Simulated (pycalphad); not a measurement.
All values are pycalphad results on the COST 507 light-alloy database (1999) (1 atm), not direct measurements. The data set is of 1999 and partly superseded. Diffusion is slow at the low end, where real alloys seldom reach equilibrium.

Molar enthalpy of Zn-2.344Cu (wt.%) in equilibrium (SER reference):

```
T (K)  H (kJ/mol)           phases
-----  ----------  ---------------
850         22.27           LIQUID
825         21.49           LIQUID
800         20.71           LIQUID
775         19.93           LIQUID
750         19.14           LIQUID
725         18.36           LIQUID
700         17.21  LIQUID + HCP_A3
675          9.83  HCP_ZN + HCP_A3
650          9.08  HCP_ZN + HCP_A3
625          8.33  HCP_ZN + HCP_A3
600          7.59  HCP_ZN + HCP_A3
575          6.86  HCP_ZN + HCP_A3
550          6.14  HCP_ZN + HCP_A3
525          5.43  HCP_ZN + HCP_A3
500          4.73  HCP_ZN + HCP_A3
475          4.03  HCP_ZN + HCP_A3
450          3.34  HCP_ZN + HCP_A3
425          2.66  HCP_ZN + HCP_A3
400          1.99  HCP_ZN + HCP_A3
375          1.32  HCP_ZN + HCP_A3
350          0.66  HCP_ZN + HCP_A3
325          0.01  HCP_ZN + HCP_A3
300         -0.63  HCP_ZN + HCP_A3
```

Cooling from 725 K to 675 K, across the freezing range, releases 8.5 kJ/mol, or 131 J/g. The slope is 31 J/(mol K) in the liquid and 30 J/(mol K) just below the solidus, where it includes any heat of precipitation. Liquidus 720 K, solidus 694 K. Changes were sought between steps of 25 K, so a narrower field can be missed.

HCP_A3 is hcp; HCP_ZN is hcp (Zn). In Cu-Zn the hcp model also describes the ε phase near CuZn₄.
